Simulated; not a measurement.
## Habitual settings against a tight run: a (100) slab of SiO2 (cut from a parent of space group no. 136; 18 atoms in the cell)

Self-consistent single point.

```xyz
18
Lattice="2.6550 0.0000 0.0000 0.0000 4.1726 0.0000 0.0000 0.0000 28.2182" Properties=species:S:1:pos:R:3 pbc="T T T"
Si     1.3275     2.0863     8.8176
Si     0.0000     0.0000    10.9342
Si     1.3275     2.0863    13.0508
Si     0.0000     0.0000    15.1674
Si     1.3275     2.0863    17.2840
Si     0.0000     0.0000    19.4006
O      0.0000     2.8923     9.6353
O      0.0000     1.2803     8.0000
O      1.3275     0.8060    10.1165
O      1.3275     3.3666    11.7519
O      0.0000     2.8923    13.8685
O      0.0000     1.2803    12.2331
O      1.3275     0.8060    14.3497
O      1.3275     3.3666    15.9851
O      0.0000     2.8923    18.1017
O      0.0000     1.2803    16.4663
O      1.3275     0.8060    18.5829
O      1.3275     3.3666    20.2182
```

Level of theory: PBE, PAW files (plane waves).

Base settings: basis.ecutwfc = 420 eV; kpoints.mp_grid.grid = 6 4 1; hamiltonian.xc = pbe; hamiltonian.pseudopotentials = {kind: paw} (the program's default PAW files); scf.occupations.method = methfessel_paxton; scf.occupations.width = 0.136 eV.

Tight run (finer mesh or higher cutoff; not a proven limit): basis.ecutwfc: 420 eV → 590 eV; kpoints.mp_grid.grid: 6 4 1 → 9 6 1; scf.convergence.dr2_threshold: default (1e-07 eV) → 1e-09 eV. It gave top of the valence band (on the code's own zero) 0.17 eV; gap on the k-point mesh 3.56 eV; pressure averaged over the cell with its vacuum 1.98 GPa; largest force (vector length) 4.757 eV/Å.

Quick runs, as changes from the base:
- A: the base itself
- B: basis.ecutwfc: 420 eV → 250 eV; kpoints.mp_grid.grid: 6 4 1 → 1 1 1; hamiltonian.xc: pbe → lda; scf.occupations.method: methfessel_paxton → cold; scf.occupations.width: 0.136 eV → 0.5 eV; width narrowed by the program to 0.4120 eV [LDA (PW92)]
- C: basis.ecutwfc: 420 eV → 210 eV; kpoints.mp_grid.grid: 6 4 1 → 2 2 1; hamiltonian.xc: pbe → lda; scf.occupations.method: methfessel_paxton → cold; scf.occupations.width: 0.136 eV → 0.5 eV; width narrowed by the program to 0.3740 eV [LDA (PW92)]
- D: basis.ecutwfc: 420 eV → 250 eV; kpoints.mp_grid.grid: 6 4 1 → 3 3 1; scf.occupations.method: methfessel_paxton → cold; scf.occupations.width: 0.136 eV → 0.5 eV

Dashes: energy of B, C, another energy zero.

Gaps are read on each run's own mesh, which may miss the band edges.

† marks runs with another functional, U, potentials or spin treatment: their distance from the tight run is not a convergence error alone.

The count of work is k-points × plane waves × bands × iterations; it is no time. 

The starting cell comes from a database of computed structures (which also holds hypothetical and non-ambient phases and stackings), without a prior relaxation at this level. The slab is cut from that crystal, and its faces are unrelaxed. Its lattice was rescaled in the plane by a random factor within 2.5 % of one. Spin polarisation is off, though cut faces can carry moments; a gap of a slab can lie between surface states. In the base run, forces exceed 1 eV/Å.

```
run  energy less tight (meV/atom)  largest miss in a force vector (eV/Å)  gap on the mesh less tight (eV)  count of work / tight
---  ----------------------------  -------------------------------------  -------------------------------  ---------------------
A                             2.7                                  0.003                            0.000                   0.30
B†                              –                                  2.802                           -0.050                  0.014
C†                              –                                  1.169                           -0.559                  0.042
D                           975.9                                  0.134                            0.045                  0.048
```

Among the runs at the tight run's level, the energy misses run from 2.7 to 975.9 meV/atom.

Left out of this page: 2 runs of the series outside the window shown, repeating another row's setting, or not comparable.

Keys are those of the program.
